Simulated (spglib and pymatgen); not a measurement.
Total pair distribution g(r) of the ideal crystal, all pairs weighted alike, broadened by a Gaussian of σ = 0.08 Å:

(r (Å), g(r)): (2.5, 0.00); (2.6, 0.17); (2.7, 1.66); (2.8, 4.05); (2.9, 2.55); (3.0, 0.48); (3.1, 0.37); (3.2, 0.50); (3.3, 0.58); (3.4, 1.43); (3.5, 2.09); (3.6, 2.27); (3.7, 1.99); (3.8, 1.04); (3.9, 0.74); (4.0, 1.38); (4.1, 1.20); (4.2, 0.70); (4.3, 0.57); (4.4, 0.61); (4.5, 0.54); (4.6, 0.47); (4.7, 0.37); (4.8, 0.57); (4.9, 0.93); (5.0, 1.11); (5.1, 0.96); (5.2, 0.74); (5.3, 0.86); (5.4, 1.03); (5.5, 1.12); (5.6, 1.55); (5.7, 1.36); (5.8, 1.04); (5.9, 1.03); (6.0, 1.13)

Task: Pick the candidate that matches the pair distribution.
A) KEu2Cl7, P2₁/c (No. 14), a = 7.1798 Å, b = 13.2160 Å, c = 13.3254 Å, α = γ = 90.00°, β = 90.39°
B) Cs2EuCl5, Pnma (No. 62), a = 9.5788 Å, b = 7.6667 Å, c = 15.4154 Å, α = β = γ = 90.00°
C) K2EuF5, Pnma (No. 62), a = 10.7512 Å, b = 7.4312 Å, c = 6.5417 Å, α = β = γ = 90.00°
D) K2NaCl3, P-3m1 (No. 164), a = b = 4.2740 Å, c = 10.5707 Å, α = β = 90.00°, γ = 120.00°

Result: A, KEu2Cl7, P2₁/c (No. 14), a = 7.1798 Å, b = 13.2160 Å, c = 13.3254 Å, α = γ = 90.00°, β = 90.39°

Other candidates: K2NaCl3, DFT-relaxed, Materials Project mp-1223818; K2EuF5, DFT-relaxed, Materials Project mp-1212263; Cs2EuCl5, DFT-relaxed, Materials Project mp-1214346.

The structure is the DFT-relaxed one (GGA, GGA+U or r2SCAN) of Materials Project entry mp-1211760. Worked out with spglib and pymatgen to 0.01 Å.
